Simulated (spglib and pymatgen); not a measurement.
## Ga3Te3Br in Pnma

```cif
data_Br4Ga12Te12
_chemical_formula_sum 'Ga12 Te12 Br4'
_space_group_name_H-M_alt 'Pnma'
_space_group_IT_number 62
_space_group_name_Hall '-P 2ac 2n'
_cell_length_a 11.12482
_cell_length_b 4.11659
_cell_length_c 19.49618
_cell_angle_alpha 90.000
_cell_angle_beta 90.000
_cell_angle_gamma 90.000
loop_
_space_group_symop_operation_xyz
  'x, y, z'
  '-x, -y, -z'
  '-x+1/2, -y, z+1/2'
  'x+1/2, y, -z+1/2'
  'x+1/2, -y+1/2, -z+1/2'
  '-x+1/2, y+1/2, z+1/2'
  '-x, y+1/2, -z'
  'x, -y+1/2, z'
loop_
_atom_site_label
_atom_site_type_symbol
_atom_site_symmetry_multiplicity
_atom_site_Wyckoff_symbol
_atom_site_fract_x
_atom_site_fract_y
_atom_site_fract_z
_atom_site_occupancy
Ga1 Ga 4 c 0.17450 0.25000 0.50583 1
Ga2 Ga 4 c 0.05888 0.25000 0.39981 1
Ga3 Ga 4 c 0.15766 0.25000 0.86516 1
Te1 Te 4 c 0.23337 0.25000 0.30535 1
Te2 Te 4 c 0.17000 0.25000 0.00062 1
Te3 Te 4 c 0.08438 0.25000 0.63182 1
Br1 Br 4 c 0.04439 0.75000 0.16839 1
```

**Question.** Describe the stacking of atomic layers parallel to (010) and the surface mesh of an ideal cut.

**Answer.** Surface mesh 11.125 Å × 19.496 Å, angle 90.0°, area 216.89 Å². The stacking repeats (up to a lateral shift) every 4.117 Å. Layers (atoms within 0.1 Å grouped), per mesh:

| layer | height (Å) | atoms | gap to next (Å) |
|---|---|---|---|
| 1 | 0.00 | Br2 Ga6 Te6 | 2.06 |
| 2 | 2.06 | Br2 Ga6 Te6 | 2.06 |

Structure: Materials Project mp-1212718, relaxed with DFT. By spglib and pymatgen, symprec 0.01 Å.
